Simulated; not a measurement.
PbSe (rock salt), cut as (100) film, 2 layers, bare

Cell contents Pb2Se2 (4 atoms). Periodic boundary conditions, with empty space along the open directions.

Computed with PBE (plane waves to 420 eV, PAW).

k-points: Γ-centred 6×6×1 mesh; occupations: Fermi-Dirac, 0.020 eV; spin polarisation not allowed. No spin-orbit coupling.

 The relaxation kept the symmetry of its start, so a lower minimum of less symmetry isn't excluded. The in-plane lattice is held at the bulk value. The smallest surface cell admits no reconstruction.

electronic character: not metallic
Kohn-Sham band gap: 1.28 eV
character of the gap on the mesh and a band path of the cell's zone: direct
k-point of the valence-band top (reciprocal lattice units): (0.000, 0.429, 0.000)
k-point of the conduction-band bottom (reciprocal lattice units): (0.000, 0.429, 0.000)
depth of the highest filled level under the vacuum level: 4.48 eV
depth of the lowest empty level under the vacuum level: 3.20 eV
excess energy per atom over the reference cells Pb2Se2: 0.073 eV/atom
excess energy per area of one face: 0.12 J/m²
change of bonding against the cut: none
number of neighbours within 3.395 Å: 5 for 4 atoms
mean Pb-Se distance (least to greatest): 3.053 Å (2.829 to 3.110)
cost of relaxation and final run: about 0.009 core-hours (a rough figure)
